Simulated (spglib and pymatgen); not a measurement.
**Mg(MnGe)6: a form to analyse**

A powder of Mg(MnGe)6 is hexagonal.

Simulated powder pattern, Cu Kα, λ = 1.54184 Å (kinematic, ideal powder, no thermal factors, no anomalous dispersion; the 18 strongest lines at most, above 1 %, up to 2θ = 90°):

```json
[
 {"2θ (°)": "19.91", "I/Imax (%)": "13"},
 {"2θ (°)": "22.76", "I/Imax (%)": "6.3"},
 {"2θ (°)": "29.79", "I/Imax (%)": "8.6"},
 {"2θ (°)": "34.85", "I/Imax (%)": "55"},
 {"2θ (°)": "38.98", "I/Imax (%)": "18"},
 {"2θ (°)": "40.46", "I/Imax (%)": "35"},
 {"2θ (°)": "41.56", "I/Imax (%)": "67"},
 {"2θ (°)": "44.73", "I/Imax (%)": "22"},
 {"2θ (°)": "46.49", "I/Imax (%)": "100"},
 {"2θ (°)": "48.87", "I/Imax (%)": "9.6"},
 {"2θ (°)": "49.41", "I/Imax (%)": "30"},
 {"2θ (°)": "53.28", "I/Imax (%)": "7.7"},
 {"2θ (°)": "62.49", "I/Imax (%)": "10"},
 {"2θ (°)": "65.26", "I/Imax (%)": "7.8"},
 {"2θ (°)": "67.08", "I/Imax (%)": "15"},
 {"2θ (°)": "73.03", "I/Imax (%)": "18"},
 {"2θ (°)": "73.59", "I/Imax (%)": "28"},
 {"2θ (°)": "80.26", "I/Imax (%)": "23"}
]
```

Q: Assign Miller indices and find the cell.

A: Centring P, a = b = 5.1482 Å, c = 8.1045 Å, α = β = 90.00°, γ = 120.00°. Lines: 19.91° (1 0 -1 0), 22.76° (1 0 -1 1), 29.79° (1 0 -1 2), 34.85° (1 1 -2 0), 38.98° (1 0 -1 3), 40.46° (2 0 -2 0), 41.56° (1 1 -2 2), 44.73° (0004), 46.49° (2 0 -2 2), 48.87° (1 1 -2 3), 49.41° (1 0 -1 4), 53.28° (2 0 -2 3), 62.49° (3 0 -3 0), 65.26° (2 1 -3 3), 67.08° (3 0 -3 2), 73.03° (2 1 -3 4), 73.59° (2 2 -4 0), 80.26° (1 1 -2 6). The structure behind the pattern has space group P6/mmm (No. 191); the lines alone need not fix it.

Coordinates from mp-1211250 of the Materials Project (computed, not measured). By spglib and pymatgen, symprec 0.01 Å.
